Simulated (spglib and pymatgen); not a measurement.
Space group Immm (No. 71); a = 4.376 Å, b = 8.926 Å, c = 16.202 Å, α = β = γ = 90.00°

```
atom  site  symmetry       x       y       z
----  ----  --------  ------  ------  ------
Yb      4g       m2m  0.0000  0.2591  0.0000
Yb      4j       mm2  0.0000  0.5000  0.2030
Ge      4j       mm2  0.5000  0.0000  0.0772
Ge      4i       mm2  0.0000  0.0000  0.4253
Ge      8l       m..  0.0000  0.1479  0.1993
Pt      8l       m..  0.0000  0.2484  0.3526
```

**Question.** Do the factor-group analysis of the Γ-point phonons.

**Answer.** Point group mmm, 16 atoms in the primitive cell, 48 modes. Γ = 8Ag + 3B1g + 5B2g + 8B3g + 2Au + 8B1u + 8B2u + 6B3u. Acoustic: B1u + B2u + B3u. IR active: 7B1u + 7B2u + 5B3u. Raman active: 8Ag + 3B1g + 5B2g + 8B3g. Silent: 2Au. (Labels as in phonopy's character tables, standard setting.)

Structure: Materials Project mp-1188677, relaxed with DFT. Analysis: spglib and pymatgen, 0.01 Å.
